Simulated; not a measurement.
Seven cases of bond dissociation energy with Al to Br (electronic energies, kcal/mol); geometries: B3LYP-D3(BJ)/def2-TZVP. The cases were drawn at random from those of this class that have a high level and all functionals, leaving out states under which another spin lies or may lie. Left out are anions, K, Ca, elements past Kr, ionisation of Li, Na and Mg, pi-pi* triplets of linear molecules and other triplets made from a closed-shell parent. Runs that doubt their state, and full CI more than 15 mEh from coupled cluster, are set aside; a case stays where another high level and all functionals remain. AFQMC serves as high level only in triple zeta or larger, with a steady walk, a bar under 0.8 kcal/mol and agreement with other high levels or trials where they ran; where none ran, an unstable determinant or (outside 3d species) a high T1 diagnostic also bars it, so strongly correlated cases are thinned. No case was kept or dropped by the size of a functional's miss. High levels with a bar over 0.5 kcal/mol are left out too, and the seventh case lies inside the range of the six. Affinities count positive where energy is released, gaps as the second state minus the first. r2SCAN is by the program in def2-TZVPD. High levels: P = CCSD(T)/CBS(cc-pV(Q+d)Z,cc-pV(5+d)Z) + [CCSDT(Q) - CCSD(T)]/cc-pV(D+d)Z + core + X2C; Q = CCSD(T)/CBS(cc-pV(T+d)Z,cc-pV(Q+d)Z) + [CCSDT(Q) - CCSD(T)]/cc-pV(D+d)Z + core + X2C. Radicals and triplets start from unrestricted determinants; spin-orbit coupling is neglected. CBS(X,Y): correlation extrapolated as X^-3, Hartree-Fock from the larger set (Q,5: extrapolated as (X+1)exp(-9√X)). A bracket is a step between two methods taken in the basis named. Functionals run without relativity, which enters their misses. 'core' is core correlation in cc-pwCVTZ (1s frozen past Ne), 'X2C' scalar relativity in cc-pVTZ-DK, both at CCSD(T). Where a partner has so few electrons that a lower coupled-cluster level is exact, that level stands in. The UHF reference of C2H2Cl (C=[C]Cl, doublet) is spin-contaminated (<S^2> up to 0.21 over the pure value in the sets run).

```
case                                                                                                       r2SCAN  level  high level
---------------------------------------------------------------------------------------------------------  ------  -----  ----------
SiHCl2F (SMILES F[SiH](Cl)Cl) → SiHCl2 (SMILES Cl[SiH]Cl, doublet) + F (doublet)                            152.4      P       159.4
CH2ClF (SMILES FCCl) → CH2F (SMILES [CH2]F, doublet) + Cl (doublet)                                          85.1      P        88.9
C2H3Cl (SMILES C(Cl)=C) → C2H2Cl (SMILES C=[C]Cl, doublet) + H (doublet)                                    109.0      P       115.6
CH5ClOSi (SMILES OC[SiH2]Cl) → CH3O (SMILES [CH2]O, doublet) + SiH2Cl (SMILES Cl[SiH2], doublet)             74.2      Q        83.3
C3H7Cl (2-chloropropane, SMILES CC(Cl)C) → CH3 (SMILES [CH3], doublet) + C2H4Cl (SMILES C[CH]Cl, doublet)    84.8      Q        95.1
C3H8S (propane-2-thiol, SMILES CC(C)S) → C3H7 (SMILES C[CH]C, doublet) + HS (SMILES [SH], doublet)           70.8      Q        78.5
C3H7Cl (SMILES CC(C)Cl) → C3H7 (SMILES [CH](C)C, doublet) + Cl (doublet)                                     83.5      Q    withheld
```

### Question
Fit a straight line from r2SCAN to the high level over the first six rows by least squares, predict the seventh, and compare with the calculation.

### Answer
Means: r2SCAN 96.05, high level 103.47. Sxx = 4704.48, Sxy = 4633.65, slope 0.9849, intercept +8.87 kcal/mol; residual standard deviation 2.5 kcal/mol. Seventh row: 0.9849·(83.5) +8.87 = 91.1 kcal/mol. The calculation gave 89.2 kcal/mol: the line differs from it by +1.9, r2SCAN itself by -5.7.
